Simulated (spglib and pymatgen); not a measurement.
Consider the following.

```
CELL_PARAMETERS angstrom
      3.38072     0.00000     0.00000
     -1.69036     2.92779     0.00000
      0.00000     0.00000    14.99042
ATOMIC_POSITIONS crystal
  Zr 0.33333 0.66667 0.58201
  Zr 0.66667 0.33333 0.41799
  Zr 0.66667 0.33333 0.08201
  Zr 0.33333 0.66667 0.91799
  Tl 0.33333 0.66667 0.25000
  Tl 0.66667 0.33333 0.75000
  C  0.00000 0.00000 0.00000
  C  0.00000 0.00000 0.50000
```

Task: What is the symmetry of this crystal? Give space group, standard cell and sites.

Result: Hexagonal, point group 6/mmm, Pearson symbol hP8; the primitive cell holds 8 atoms. Sites, in one of the equivalent choices of origin:

Space group P6₃/mmc (No. 194); a = b = 3.381 Å, c = 14.990 Å, α = β = 90.00°, γ = 120.00°

| atom | site | symmetry | x | y | z |
|---|---|---|---|---|---|
| Zr | 4f | 3m. | 0.6667 | 0.3333 | 0.0820 |
| Tl | 2c | -6m2 | 0.3333 | 0.6667 | 0.2500 |
| C | 2a | -3m. | 0.0000 | 0.0000 | 0.0000 |

Structure: Materials Project mp-1025524, relaxed with DFT. (spglib and pymatgen; tolerance 0.01 Å.)
